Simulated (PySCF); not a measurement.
FH5O2Si2, SMILES O[Si@@H](F)O[SiH3].

Geometry optimised at B3LYP-D3(BJ)/def2-SVP. The structure was generated by enumeration; whether it is a known compound was not checked. One conformer was computed; it need not be the lowest.

Two levels are set side by side: TDA-PBE/def2-SVPD (PySCF) and TDA-B3LYP/def2-SVPD (PySCF). Vertical, same geometry. The lowest singlet is HOMO→LUMO 99 % with PBE and HOMO→LUMO 93 % with the other functional; states are paired by order. Differences are taken from unrounded values.

| quantity | TDA-PBE |
|---|---|
| lowest singlet excitation (eV) | 6.81 |
| lowest triplet excitation (TDA) (eV) | 6.51 |
| first bright state (f over 0.05) (eV) | 7.76 |
| its oscillator strength | 0.05 |

Problem. These are the TDA-PBE values. What does TDA-B3LYP give? (The exact figures need the calculation; the answer reports its results.)

Solution. 
| quantity | TDA-B3LYP | TDA-PBE minus TDA-B3LYP |
|---|---|---|
| lowest singlet excitation (eV) | 7.44 | -0.63 |
| lowest triplet excitation (TDA) (eV) | 7.09 | -0.58 |
| first bright state (f over 0.05) (eV) | 8.45 | -0.69 |
| its oscillator strength | 0.08 | -0.03 |

A lower first singlet is the usual sign of a functional without exact exchange. Differences between two approximate levels are no errors against the true value.

Rough cost on one machine, each run with all the roots and properties that it gave: TDA-B3LYP against TDA-PBE about 2 times.
